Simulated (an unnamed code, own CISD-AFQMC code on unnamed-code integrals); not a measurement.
AlClF, SMILES `[F][Al-][Cl]` (excited triplet) (charge -1, multiplicity 3). This triplet is an excited state, 1.95 eV above the relaxed singlet at the level frozen-core CCSD(T)/aug-cc-pVTZ // PBE0-D3(BJ)/def2-TZVPD (unnamed code).

Z-matrix (Å, degrees):
```
Al
F 1 1.7031
Cl 1 2.2104 2 111.83
```
Charge -1, spin multiplicity 3.

Frozen-core correlation energies in aug-cc-pVDZ at a geometry from PBE0-D3(BJ)/def2-TZVPD, on an HF energy of -801.00154 Ha (<S^2> = 2.00). Wave-function levels are from the unnamed code, the walk from an own CISD-AFQMC code on the unnamed code integrals (time step 0.005/Ha, trial state from CCSD amplitudes, largest double 0.03).

```tsv
level	correlation energy (mHa)
MP2	-400.1
CCSD	-416.0
CCSD(T)	-426.7
```

What correlation energy does phaseless AFQMC give, and where does it lie among these levels?

-428.5 ± 0.4 mHa (one standard error). AFQMC minus each level: MP2 -28.4 mHa, CCSD -12.5 mHa, CCSD(T) -1.8 mHa.
